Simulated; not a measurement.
# Converging the field response of a KMgF3 (001), KF faces film

Aim: a convergence study of the equivalent conductor thickness of a KMgF3 (001), KF faces film, with the cost of each setting.

Main program and level: unnamed code; plane-wave DFT, PBE, built-in PAW, in the first sound run; inputs show where later runs differ.

This is a report of a sequence of runs, with most program output left out.

## 1. The starting structure

The cell holds 12 atoms: 3 K, 7 F and 2 Mg. Cell: a = 3.990 Å, b = 3.990 Å, c = 25.980 Å, α = 90.0°, β = 90.0°, γ = 90.0°. It derives from KMgF3 (perovskite KMgF3). Vacuum lies along c.

## 2. Single point, setting first choice

The first choice: the default cutoff of 420 eV, a 8×8×1 mesh, 18 Å of vacuum, 0.1 V/Å and a tight threshold. Each later run changes one input against this one; other functionals and files bring their own cutoffs.

The input, input.yaml:

```yaml
crystal:
  lattice:
    - [3.99, 0.0, 0.0]
    - [0.0, 3.99, 0.0]
    - [0.0, 0.0, 25.98]
  atoms:
    - { symbol: K, position: [0.0, 0.0, 0.3464203233] }
    - { symbol: F, position: [0.5, 0.5, 0.3464203233] }
    - { symbol: Mg, position: [0.5, 0.5, 0.4232101617] }
    - { symbol: F, position: [0.0, 0.5, 0.4232101617] }
    - { symbol: F, position: [0.5, 0.0, 0.4232101617] }
    - { symbol: K, position: [0.0, 0.0, 0.5] }
    - { symbol: F, position: [0.5, 0.5, 0.5] }
    - { symbol: Mg, position: [0.5, 0.5, 0.5767898383] }
    - { symbol: F, position: [0.0, 0.5, 0.5767898383] }
    - { symbol: F, position: [0.5, 0.0, 0.5767898383] }
    - { symbol: K, position: [0.0, 0.0, 0.6535796767] }
    - { symbol: F, position: [0.5, 0.5, 0.6535796767] }
kpoints:
  mp_grid: { grid: [8, 8, 1] }
hamiltonian:
  xc: pbe
scf:
  occupations: { method: fixed }
  convergence: { dr2_threshold: 1.0e-10 }
efield:
  axis: 3
  dipole_correction: true
  ramp_position: 0.97
  ramp_width: 0.06
  amplitude: 0.1
output:
  write_potential: true
  write_density: true
  volumetric_format: npy
```

Launch:

```sh
> dft run input.yaml --threads 4 --pin off --max-ram 6144MiB --backend cpu --events-out ev --progress --plain --runs-dir out
```

It took 13 s on 4 threads of Intel Xeon Platinum 8259CL at 2.50GHz (Skylake/Cascade Lake), shared host; peak memory 1 GiB.

This step gave:

```
gap on the k-mesh                       : 4.916 eV
dipole along the normal                 : 0.04890 e·Å
equivalent conductor thickness p/(ε₀AE) : 5.559 Å
```

Running mean over 3.99 Å of the planar mean, with the applied field; the ramp of the sawtooth is left out. The electron's electrostatic potential energy less the highest filled level by z:

```csv
z (Å),electron's electrostatic potential energy less the highest filled level (eV)
3.5,5.30
4.0,5.35
4.5,5.39
5.0,5.44
5.5,5.48
6.0,5.49
6.5,5.23
7.0,4.23
7.5,3.22
8.0,2.92
8.5,2.64
9.0,1.32
9.5,0.00224
10.0,-0.247
10.5,-0.241
11.0,-0.206
11.5,-0.172
12.0,-0.145
12.5,-0.121
13.0,-0.0977
13.5,-0.0736
14.0,-0.0494
14.5,-0.0294
15.0,-0.0168
15.5,-0.00552
16.0,0.0377
16.5,0.367
17.0,1.77
17.5,3.11
18.0,3.44
18.5,3.84
19.0,4.95
19.5,6.01
20.0,6.34
20.5,6.43
21.0,6.49
21.5,6.54
22.0,6.59
22.5,6.64
```

The dipole corresponds to a conductor 5.559 Å thick.

## 3. Run, box 26 Å

input.yaml: that of step 2 with these lines changed.

```diff
@@ -31,2 +31,4 @@
   amplitude: 0.1
+basis:
+  ecutwfc: "250 eV"
 output:
```

Run time: 5.8 s. Hardware: 4 threads; peak memory 0.65 GiB.

The dipole corresponds to a conductor 5.525 Å thick, -0.60 % from the first choice, at 0.46 times its CPU time.

## 4. Run, box 26 Å (run 2)

input.yaml: that of step 3 with these lines changed.

```diff
@@ -32,3 +32,3 @@
 basis:
-  ecutwfc: "250 eV"
+  ecutwfc: "330 eV"
 output:
```

The job ended after 8.3 s (4 threads; peak memory 0.81 GiB).

The dipole corresponds to a conductor 5.552 Å thick, -0.12 % from the first choice, at 0.66 times its CPU time.

## 5. Single point, box 26 Å

input.yaml: that of step 4 with these lines changed.

```diff
@@ -32,3 +32,3 @@
 basis:
-  ecutwfc: "330 eV"
+  ecutwfc: "600 eV"
 output:
```

Run time: 22 s. Hardware: 4 threads; peak memory 1.5 GiB.

The dipole corresponds to a conductor 5.560 Å thick, +0.02 % from the first choice, at 1.7 times its CPU time.

## 6. Run, box 26 Å (run 3)

input.yaml: that of step 5 with these lines changed.

```diff
@@ -19,3 +19,3 @@
 kpoints:
-  mp_grid: { grid: [8, 8, 1] }
+  mp_grid: { grid: [1, 1, 1] }
 hamiltonian:
@@ -31,4 +31,2 @@
   amplitude: 0.1
-basis:
-  ecutwfc: "600 eV"
 output:
```

Run time: 1.6 s. Hardware: 4 threads; peak memory 0.44 GiB.

The dipole corresponds to a conductor 6.025 Å thick, +8.39 % from the first choice, at 0.100 times its CPU time.

## 7. Single point, box 26 Å (run 2)

input.yaml: that of step 6 with these lines changed.

```diff
@@ -19,3 +19,3 @@
 kpoints:
-  mp_grid: { grid: [1, 1, 1] }
+  mp_grid: { grid: [2, 2, 1] }
 hamiltonian:
```

Elapsed: 2.8 s, on 4 threads; peak memory 0.69 GiB.

The dipole corresponds to a conductor 5.568 Å thick, +0.18 % from the first choice, at 0.20 times its CPU time.

## 8. Run, box 26 Å (run 4)

input.yaml: that of step 7 with these lines changed.

```diff
@@ -19,3 +19,3 @@
 kpoints:
-  mp_grid: { grid: [2, 2, 1] }
+  mp_grid: { grid: [4, 4, 1] }
 hamiltonian:
```

It took 6 s on 4 threads; peak memory 0.79 GiB; 21 s of CPU time.

The dipole corresponds to a conductor 5.558 Å thick, -0.00 % from the first choice, at 0.44 times its CPU time.

## 9. Run, box 26 Å (run 5)

input.yaml: that of step 8 with these lines changed.

```diff
@@ -19,3 +19,3 @@
 kpoints:
-  mp_grid: { grid: [4, 4, 1] }
+  mp_grid: { grid: [16, 16, 1] }
 hamiltonian:
```

It took 38 s on 4 threads; peak memory 1.6 GiB; 2.4 min of CPU time.

The dipole corresponds to a conductor 5.559 Å thick, +0.00 % from the first choice, at 3.1 times its CPU time.

## 10. Single point, box 18 Å

The cell differs from the one that the last finished run ended in (c 25.980 → 17.980 Å).

input.yaml, the sections that differ from step 9:

```yaml
crystal:
  lattice:
    - [3.99, 0.0, 0.0]
    - [0.0, 3.99, 0.0]
    - [0.0, 0.0, 17.98]
  atoms:
    - { symbol: K, position: [0.0, 0.0, 0.2780867631] }
    - { symbol: F, position: [0.5, 0.5, 0.2780867631] }
    - { symbol: Mg, position: [0.5, 0.5, 0.3890433815] }
    - { symbol: F, position: [0.0, 0.5, 0.3890433815] }
    - { symbol: F, position: [0.5, 0.0, 0.3890433815] }
    - { symbol: K, position: [0.0, 0.0, 0.5] }
    - { symbol: F, position: [0.5, 0.5, 0.5] }
    - { symbol: Mg, position: [0.5, 0.5, 0.6109566185] }
    - { symbol: F, position: [0.0, 0.5, 0.6109566185] }
    - { symbol: F, position: [0.5, 0.0, 0.6109566185] }
    - { symbol: K, position: [0.0, 0.0, 0.7219132369] }
    - { symbol: F, position: [0.5, 0.5, 0.7219132369] }
kpoints:
  mp_grid: { grid: [8, 8, 1] }
# hamiltonian, scf, efield, output: as in step 9
```

The job ended after 9.3 s (4 threads; peak memory 0.81 GiB; 35 s of CPU time).

The dipole corresponds to a conductor 5.557 Å thick, -0.02 % from the first choice, at 0.74 times its CPU time.

## 11. Run, box 22 Å

The cell differs from the one that the last finished run ended in (c 17.980 → 21.980 Å).

input.yaml, the sections that differ from step 10:

```yaml
crystal:
  lattice:
    - [3.99, 0.0, 0.0]
    - [0.0, 3.99, 0.0]
    - [0.0, 0.0, 21.98]
  atoms:
    - { symbol: K, position: [0.0, 0.0, 0.3184713376] }
    - { symbol: F, position: [0.5, 0.5, 0.3184713376] }
    - { symbol: Mg, position: [0.5, 0.5, 0.4092356688] }
    - { symbol: F, position: [0.0, 0.5, 0.4092356688] }
    - { symbol: F, position: [0.5, 0.0, 0.4092356688] }
    - { symbol: K, position: [0.0, 0.0, 0.5] }
    - { symbol: F, position: [0.5, 0.5, 0.5] }
    - { symbol: Mg, position: [0.5, 0.5, 0.5907643312] }
    - { symbol: F, position: [0.0, 0.5, 0.5907643312] }
    - { symbol: F, position: [0.5, 0.0, 0.5907643312] }
    - { symbol: K, position: [0.0, 0.0, 0.6815286624] }
    - { symbol: F, position: [0.5, 0.5, 0.6815286624] }
# kpoints, hamiltonian, scf, efield, output: as in step 10
```

The job ended after 13 s (4 threads; peak memory 0.91 GiB).

The dipole corresponds to a conductor 5.558 Å thick, -0.00 % from the first choice, at 1.0 times its CPU time.

## 12. Single point, box 34 Å

The cell differs from the one that the last finished run ended in (c 21.980 → 33.980 Å).

input.yaml, the sections that differ from step 11:

```yaml
crystal:
  lattice:
    - [3.99, 0.0, 0.0]
    - [0.0, 3.99, 0.0]
    - [0.0, 0.0, 33.98]
  atoms:
    - { symbol: K, position: [0.0, 0.0, 0.3825779871] }
    - { symbol: F, position: [0.5, 0.5, 0.3825779871] }
    - { symbol: Mg, position: [0.5, 0.5, 0.4412889935] }
    - { symbol: F, position: [0.0, 0.5, 0.4412889935] }
    - { symbol: F, position: [0.5, 0.0, 0.4412889935] }
    - { symbol: K, position: [0.0, 0.0, 0.5] }
    - { symbol: F, position: [0.5, 0.5, 0.5] }
    - { symbol: Mg, position: [0.5, 0.5, 0.5587110065] }
    - { symbol: F, position: [0.0, 0.5, 0.5587110065] }
    - { symbol: F, position: [0.5, 0.0, 0.5587110065] }
    - { symbol: K, position: [0.0, 0.0, 0.6174220129] }
    - { symbol: F, position: [0.5, 0.5, 0.6174220129] }
# kpoints, hamiltonian, scf, efield, output: as in step 11
```

Run time: 17 s. Hardware: 4 threads; peak memory 1.3 GiB; 64 s of CPU time.

The dipole corresponds to a conductor 5.558 Å thick, -0.01 % from the first choice, at 1.3 times its CPU time.

## 13. Single point, box 26 Å (run 3)

input.yaml, the sections that differ from step 12:

```yaml
crystal:
  lattice:
    - [3.99, 0.0, 0.0]
    - [0.0, 3.99, 0.0]
    - [0.0, 0.0, 25.98]
  atoms:
    - { symbol: K, position: [0.0, 0.0, 0.3464203233] }
    - { symbol: F, position: [0.5, 0.5, 0.3464203233] }
    - { symbol: Mg, position: [0.5, 0.5, 0.4232101617] }
    - { symbol: F, position: [0.0, 0.5, 0.4232101617] }
    - { symbol: F, position: [0.5, 0.0, 0.4232101617] }
    - { symbol: K, position: [0.0, 0.0, 0.5] }
    - { symbol: F, position: [0.5, 0.5, 0.5] }
    - { symbol: Mg, position: [0.5, 0.5, 0.5767898383] }
    - { symbol: F, position: [0.0, 0.5, 0.5767898383] }
    - { symbol: F, position: [0.5, 0.0, 0.5767898383] }
    - { symbol: K, position: [0.0, 0.0, 0.6535796767] }
    - { symbol: F, position: [0.5, 0.5, 0.6535796767] }
efield:
  axis: 3
  dipole_correction: true
  ramp_position: 0.97
  ramp_width: 0.06
  amplitude: 0.005
# kpoints, hamiltonian, scf, output: as in step 12
```

Run time: 13 s. Hardware: 4 threads; peak memory 1 GiB; 48 s of CPU time.

The dipole corresponds to a conductor 5.558 Å thick, -0.01 % from the first choice, at 1.0 times its CPU time.

## 14. Run, box 26 Å (run 6)

input.yaml: that of step 13 with these lines changed.

```diff
@@ -30,3 +30,3 @@
   ramp_width: 0.06
-  amplitude: 0.005
+  amplitude: 0.03
 output:
```

It took 12 s on 4 threads; peak memory 1 GiB; 46 s of CPU time.

The dipole corresponds to a conductor 5.558 Å thick, -0.00 % from the first choice, at 0.96 times its CPU time.

## 15. Single point, box 26 Å (run 4)

input.yaml: that of step 14 with these lines changed.

```diff
@@ -30,3 +30,3 @@
   ramp_width: 0.06
-  amplitude: 0.03
+  amplitude: 0.3
 output:
```

Wall time 13 s (4 threads); peak memory 1 GiB.

The dipole corresponds to a conductor 5.561 Å thick, +0.05 % from the first choice, at 1.0 times its CPU time.

## 16. Run, box 26 Å (run 7)

input.yaml: that of step 15 with these lines changed.

```diff
@@ -24,3 +24,3 @@
   occupations: { method: fixed }
-  convergence: { dr2_threshold: 1.0e-10 }
+  convergence: { dr2_threshold: 0.0001 }
 efield:
@@ -30,3 +30,3 @@
   ramp_width: 0.06
-  amplitude: 0.3
+  amplitude: 0.1
 output:
```

The job ended after 13 s (4 threads; peak memory 1 GiB; 49 s of CPU time).

The dipole corresponds to a conductor 5.556 Å thick, -0.05 % from the first choice, at 1.0 times its CPU time.

## 17. Single point, box 26 Å (run 5)

input.yaml: that of step 16 with these lines changed.

```diff
@@ -24,3 +24,3 @@
   occupations: { method: fixed }
-  convergence: { dr2_threshold: 0.0001 }
+  convergence: { dr2_threshold: 1.0e-06 }
 efield:
```

Run time: 13 s. Hardware: 4 threads; peak memory 1 GiB.

The dipole corresponds to a conductor 5.557 Å thick, -0.02 % from the first choice, at 1.0 times its CPU time.

## 18. Run, box 26 Å (run 8)

input.yaml: that of step 17 with these lines changed.

```diff
@@ -24,3 +24,3 @@
   occupations: { method: fixed }
-  convergence: { dr2_threshold: 1.0e-06 }
+  convergence: { dr2_threshold: 1.0e-08 }
 efield:
```

Run time: 14 s. Hardware: 4 threads; peak memory 1 GiB.

The dipole corresponds to a conductor 5.559 Å thick, +0.00 % from the first choice, at 1.1 times its CPU time.

## 19. Single point, box 26 Å (run 6)

This step: plane-wave DFT, LDA, built-in PAW.

input.yaml: that of step 18 with these lines changed.

```diff
@@ -21,6 +21,6 @@
 hamiltonian:
-  xc: pbe
+  xc: lda
 scf:
   occupations: { method: fixed }
-  convergence: { dr2_threshold: 1.0e-08 }
+  convergence: { dr2_threshold: 1.0e-10 }
 efield:
```

Run time: 14 s. Hardware: 4 threads; peak memory 1 GiB; 52 s of CPU time.

The dipole corresponds to a conductor 5.619 Å thick, +1.08 % from the first choice, at 1.1 times its CPU time.

## 20. Single point, box 26 Å (run 7)

This step: plane-wave DFT, r2SCAN, built-in PAW.

input.yaml: that of step 19 with these lines changed.

```diff
@@ -21,3 +21,3 @@
 hamiltonian:
-  xc: lda
+  xc: r2scan
 scf:
```

It took 31 s on 4 threads; peak memory 1.7 GiB.

The dipole corresponds to a conductor 5.350 Å thick, -3.74 % from the first choice, at 2.4 times its CPU time.

## 21. Run, box 26 Å (run 9)

This step: plane-wave DFT, PBE, norm-conserving.

input.yaml: that of step 20 with these lines changed.

```diff
@@ -21,3 +21,4 @@
 hamiltonian:
-  xc: r2scan
+  xc: pbe
+  pseudopotentials: { kind: nc }
 scf:
```

The job ended after 66 s (4 threads; peak memory 3.9 GiB).

The dipole corresponds to a conductor 5.560 Å thick, +0.02 % from the first choice, at 5.4 times its CPU time.

## 22. Run, box 26 Å (run 10)

This step: plane-wave DFT, PBE, JTH PAW.

input.yaml: that of step 21 with these lines changed.

```diff
@@ -22,3 +22,3 @@
   xc: pbe
-  pseudopotentials: { kind: nc }
+  pseudopotentials: { kind: paw, source: jth }
 scf:
```

It took 89 s on 4 threads; peak memory 5.1 GiB.

The dipole corresponds to a conductor 5.533 Å thick, -0.46 % from the first choice, at 7.3 times its CPU time.

## 23. Comparing the runs

Times are for 4 threads of Intel Xeon Platinum 8259CL at 2.50GHz (Skylake/Cascade Lake), shared host. The series side by side:

| no. | setting | equivalent conductor thickness p/(ε₀AE) (Å) | time | memory (GiB) |
| --- | --- | --- | --- | --- |
| 1 | first choice | 5.559 | 13 s | 1.0 |
| 2 | cutoff 250 eV | 5.525 | 5.8 s | 0.65 |
| 3 | cutoff 330 eV | 5.552 | 8.3 s | 0.81 |
| 4 | cutoff 600 eV | 5.560 | 22 s | 1.5 |
| 5 | mesh 1x1 | 6.025 | 1.6 s | 0.44 |
| 6 | mesh 2x2 | 5.568 | 2.8 s | 0.69 |
| 7 | mesh 4x4 | 5.558 | 6 s | 0.79 |
| 8 | mesh 16x16 | 5.559 | 38 s | 1.6 |
| 9 | vacuum 10 Å | 5.557 | 9.3 s | 0.81 |
| 10 | vacuum 14 Å | 5.558 | 13 s | 0.91 |
| 11 | vacuum 26 Å | 5.558 | 17 s | 1.3 |
| 12 | field 0.005 V/Å | 5.558 | 13 s | 1.0 |
| 13 | field 0.03 V/Å | 5.558 | 12 s | 1.0 |
| 14 | field 0.3 V/Å | 5.561 | 13 s | 1.0 |
| 15 | SCF threshold 1e-04 eV | 5.556 | 13 s | 1.0 |
| 16 | SCF threshold 1e-06 eV | 5.557 | 13 s | 1.0 |
| 17 | SCF threshold 1e-08 eV | 5.559 | 14 s | 1.0 |
| 18 | LDA, built-in PAW (420 eV) | 5.619 | 14 s | 1.0 |
| 19 | r2SCAN, built-in PAW (500 eV) | 5.350 | 31 s | 1.7 |
| 20 | PBE, norm-conserving (1320 eV) | 5.560 | 66 s | 3.9 |
| 21 | PBE, JTH PAW (1500 eV) | 5.533 | 89 s | 5.1 |

## 24. Results

- equivalent conductor thickness, first choice: 5.559 Å
- equivalent conductor thickness, cutoff 600 eV: 5.560 Å
- equivalent conductor thickness, mesh 1x1: 6.025 Å
- equivalent conductor thickness, vacuum 26 Å: 5.558 Å
- equivalent conductor thickness, LDA, built-in PAW (420 eV): 5.619 Å
- equivalent conductor thickness, r2SCAN, built-in PAW (500 eV): 5.350 Å

What this shows: The first choice gives 5.56 Å. Numerical settings off by more than 1 % against it: mesh 1x1 (+8.4 %). The cheapest single change that stays within 0.5 % is mesh 2x2, at 20 % of the CPU time. Functionals and files move it by +1.1 % (LDA, built-in PAW (420 eV)), -3.7 % (r2SCAN, built-in PAW (500 eV)), under 0.1 % (PBE, norm-conserving (1320 eV)) and -0.5 % (PBE, JTH PAW (1500 eV)). The film is symmetric and its atoms are held, so the dipole is the electronic response to the field alone. Times of a few seconds on a shared host rank the settings only roughly. In 2 runs of the series (cutoff 250 eV and vacuum 10 Å) the program warns that electrons reach the sawtooth's ramp, which makes dipole and work function less sure.

[Logs are printed without paths, hosts, clocks, repeated set-up lines and the standing remarks that a program may print on its own settings, such as how far it seeks lower states.]

[Hosts, paths, dates, database ids (printed as entryN), source tags and the programs' standing remarks are cut or masked in the printed files.]

[Maps of the electrostatic potential energy from the program leave out the sawtooth potential of an applied field or a dipole correction, so their vacuum need not be flat; planar profiles and work functions include it.]
